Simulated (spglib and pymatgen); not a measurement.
Film: Sr3Pt2, R-3, hexagonal axes (No. 148), a = b = 9.3680 Å, c = 17.7350 Å, α = β = 90.00°, γ = 120.00°.

Substrate: GaAs, F-43m (No. 216), a = b = c = 5.7502 Å, α = β = γ = 90.00°; face (001).

**Question.** Find a small coincidence cell for low-index faces of Sr3Pt2 on GaAs (001), and its misfit.

**Answer.** Several could match; the one computed here: lattice matching after Zur and McGill, cells up to 250 Å², about 3 % in length and 1 % in angle, strain as put on the film; geometry alone, chemistry at the interface ignored.

```json
[
 {"film face": "(001)", "film meshes": "none", "substrate meshes": "–", "area (Å²)": "–", "side 1 (Å)": "–", "side 2 (Å)": "–", "angle (°)": "–", "strain 1 (%)": "–", "strain 2 (%)": "–"},
 {"film face": "(100)", "film meshes": "1", "substrate meshes": "10", "area (Å²)": "165.3", "side 1 (Å)": "9.09", "side 2 (Å)": "18.18", "angle (°)": "90.0", "strain 1 (%)": "-2.9", "strain 2 (%)": "+2.5"},
 {"film face": "(110)", "film meshes": "none", "substrate meshes": "–", "area (Å²)": "–", "side 1 (Å)": "–", "side 2 (Å)": "–", "angle (°)": "–", "strain 1 (%)": "–", "strain 2 (%)": "–"},
 {"film face": "(012)", "film meshes": "3", "substrate meshes": "14", "area (Å²)": "231.5", "side 1 (Å)": "8.13", "side 2 (Å)": "28.46", "angle (°)": "90.0", "strain 1 (%)": "+1.5", "strain 2 (%)": "+1.3"}
]
```

GaAs: The structure is the DFT-relaxed one (GGA, GGA+U or r2SCAN) of Materials Project entry mp-2534.

The structure is the DFT-relaxed one (GGA, GGA+U or r2SCAN) of Materials Project entry mp-1104074. Analysis: spglib and pymatgen, 0.01 Å.
